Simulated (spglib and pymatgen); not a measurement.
```cif
data_Cu3Pd
_chemical_formula_sum 'Cu3 Pd1'
_space_group_name_H-M_alt 'Pm-3m'
_space_group_IT_number 221
_space_group_name_Hall '-P 4 2 3'
_cell_length_a 3.67193
_cell_length_b 3.67193
_cell_length_c 3.67193
_cell_angle_alpha 90.000
_cell_angle_beta 90.000
_cell_angle_gamma 90.000
loop_
_atom_site_label
_atom_site_type_symbol
_atom_site_symmetry_multiplicity
_atom_site_Wyckoff_symbol
_atom_site_fract_x
_atom_site_fract_y
_atom_site_fract_z
_atom_site_occupancy
Cu1 Cu 3 c 0.00000 0.50000 0.50000 1
Pd1 Pd 1 a 0.00000 0.00000 0.00000 1
```

Task: What layers does a cut along (211) meet, and what is the surface unit cell?

Result: Surface mesh 5.193 Å × 6.360 Å, angle 90.0°, area 33.03 Å². The stacking repeats (up to a lateral shift) every 1.499 Å. Layers (atoms within 0.1 Å grouped), per mesh:

```csv
layer,height (Å),atoms,gap to next (Å)
1,0.00,Cu2,0.75
2,0.75,Pd Cu,0.75
```

Structure: Materials Project mp-580357, relaxed with DFT. (spglib and pymatgen; tolerance 0.01 Å.)
